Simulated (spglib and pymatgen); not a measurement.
Space group R-3m, hexagonal axes (No. 166); a = b = 4.471 Å, c = 43.517 Å, α = β = 90.00°, γ = 120.00°

```tsv
atom	site	symmetry	x	y	z
Bi	6c	3m	0.0000	0.0000	0.2869
Bi	6c	3m	0.0000	0.0000	0.1478
Te	3a	-3m	0.0000	0.0000	0.0000
Te	6c	3m	0.0000	0.0000	0.4186
```

Q: List all atoms of the conventional cell.

A: 21 atoms, in fractional coordinates:

```tsv
atom	x	y	z
Bi	0.0000	0.0000	0.2869
Bi	0.0000	0.0000	0.7131
Bi	0.3333	0.6667	0.3798
Bi	0.3333	0.6667	0.9536
Bi	0.6667	0.3333	0.0464
Bi	0.6667	0.3333	0.6202
Bi	0.0000	0.0000	0.1478
Bi	0.0000	0.0000	0.8522
Bi	0.3333	0.6667	0.5189
Bi	0.3333	0.6667	0.8145
Bi	0.6667	0.3333	0.1855
Bi	0.6667	0.3333	0.4811
Te	0.0000	0.0000	0.0000
Te	0.3333	0.6667	0.6667
Te	0.6667	0.3333	0.3333
Te	0.0000	0.0000	0.4186
Te	0.0000	0.0000	0.5814
Te	0.3333	0.6667	0.0853
Te	0.3333	0.6667	0.2481
Te	0.6667	0.3333	0.7519
Te	0.6667	0.3333	0.9147
```

The structure is the DFT-relaxed one (GGA, GGA+U or r2SCAN) of Materials Project entry mp-28229. (spglib and pymatgen; tolerance 0.01 Å.)
